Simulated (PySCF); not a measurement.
Worked example: chemical shift, span and skew from a shielding tensor

ethyl acetate (C4H8O2), SMILES CCOC(C)=O. Atoms are numbered in the order given.

```xyz
14

C      2.1391    -0.6695    -0.0025
C      1.3665     0.5979    -0.3018
O      0.0314     0.3038    -0.7551
C     -0.8854     0.0564     0.2055
C     -2.2243    -0.2477    -0.4072
O     -0.6406     0.0840     1.3884
H      1.6860    -1.2064     0.8435
H      2.1570    -1.3336    -0.8804
H      3.1787    -0.4234     0.2649
H      1.3047     1.2428     0.5887
H      1.8212     1.1630    -1.1286
H     -2.9600    -0.4304     0.3842
H     -2.1435    -1.1295    -1.0607
H     -2.5464     0.5923    -1.0408
```

Coordinates come from a r2SCAN-D4/def2-SVP optimisation. One conformer was computed; it need not be the lowest.

GIAO shieldings from PBE0/pcSseg-1 run with PySCF, non-relativistic, no solvent. The symmetric part of the tensor of C2 has the principal values 82.5, 118.2, 164.9 ppm. The same nucleus in TMS has σ = 186.3 ppm at this level (PySCF, at its B3LYP-D3(BJ)/def2-TZVP geometry).

**Question.** Work out the isotropic shielding, the ¹³C shift against TMS, the span and the skew.

**Answer.** 
σ(iso) = (σ11 + σ22 + σ33)/3 = 121.9 ppm. δ = σ(ref) − σ(iso) = 186.3 − (121.9) = 64.4 ppm.
Span Ω = σ33 − σ11 = 82.4 ppm. Skew κ = 3(σ(iso) − σ22)/Ω = 0.13. Tumbling in solution averages the tensor to δ; in a static solid the shielding alone would spread this spin-1/2 line over Ω.
